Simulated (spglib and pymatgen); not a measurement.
A powder of Eu(CuGe)$_{2}$ is tetragonal.

Simulated powder pattern, Cu Kα, λ = 1.54184 Å (kinematic, ideal powder, no thermal factors, no anomalous dispersion; the 18 strongest lines at most, above 1 %, up to 2θ = 90°):

```
2θ (°)  I/Imax (%)
------  ----------
23.06          6.5
30.33           23
34.08           84
35.19          100
35.28          5.7
43.43           63
47.20          9.1
49.86           30
56.33           39
57.14          5.4
63.10           20
63.26           16
68.23           23
73.70          8.8
74.36           21
74.61          6.0
84.43          6.4
89.60           11
```

**Question.** What lattice and cell parameters give these lines?

**Answer.** Centring I, a = b = 4.167 Å, c = 10.176 Å, α = β = γ = 90.00°. Lines: 23.06° (101), 30.33° (110), 34.08° (103), 35.19° (112), 35.28° (004), 43.43° (200), 47.20° (114), 49.86° (105), 56.33° (213), 57.14° (204), 63.10° (220), 63.26° (116), 68.23° (215), 73.70° (303), 74.36° (312), 74.61° (008), 84.43° (305), 89.60° (323). The structure behind the pattern has space group I4/mmm (No. 139); the lines alone need not fix it.

The structure is the DFT-relaxed one (GGA, GGA+U or r2SCAN) of Materials Project entry mp-3557. Analysis: spglib and pymatgen, 0.01 Å.
